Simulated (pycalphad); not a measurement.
**Phase fractions of Al-0.9Ti (at.%)**

Source of the numbers: pycalphad with the COST 507 light-alloy database (1999); pressure 1 atm. The database dates from 1999; later assessments differ in places, in temperatures and in the compounds included. Amounts are mole fractions of atoms. Diffusion is slow at the low end, where real alloys seldom reach equilibrium.

```json
[
 {"T (°C)": "927", "liquid": "1.000", "AL3M_D022": "-", "fcc": "-"},
 {"T (°C)": "877", "liquid": "?", "AL3M_D022": "?", "fcc": "-"},
 {"T (°C)": "827", "liquid": "0.980", "AL3M_D022": "0.020", "fcc": "-"},
 {"T (°C)": "777", "liquid": "0.974", "AL3M_D022": "0.026", "fcc": "-"},
 {"T (°C)": "727", "liquid": "?", "AL3M_D022": "?", "fcc": "-"},
 {"T (°C)": "677", "liquid": "0.967", "AL3M_D022": "0.033", "fcc": "-"},
 {"T (°C)": "627", "liquid": "-", "AL3M_D022": "0.012", "fcc": "0.988"},
 {"T (°C)": "577", "liquid": "-", "AL3M_D022": "0.018", "fcc": "0.982"},
 {"T (°C)": "527", "liquid": "-", "AL3M_D022": "0.023", "fcc": "0.977"},
 {"T (°C)": "477", "liquid": "-", "AL3M_D022": "0.027", "fcc": "0.973"},
 {"T (°C)": "427", "liquid": "-", "AL3M_D022": "0.030", "fcc": "0.970"},
 {"T (°C)": "377", "liquid": "-", "AL3M_D022": "0.032", "fcc": "0.968"},
 {"T (°C)": "327", "liquid": "-", "AL3M_D022": "0.034", "fcc": "0.966"},
 {"T (°C)": "277", "liquid": "-", "AL3M_D022": "0.035", "fcc": "0.965"},
 {"T (°C)": "227", "liquid": "-", "AL3M_D022": "0.036", "fcc": "0.964"}
]
```

What belongs in the gaps?


- 877, liquid: 0.988
- 877, AL3M_D022: 0.012
- 727, liquid: 0.970
- 727, AL3M_D022: 0.030

Database names, with the compositions (at.%) that they take in these runs: AL3M_D022: Al 75 Ti 25.
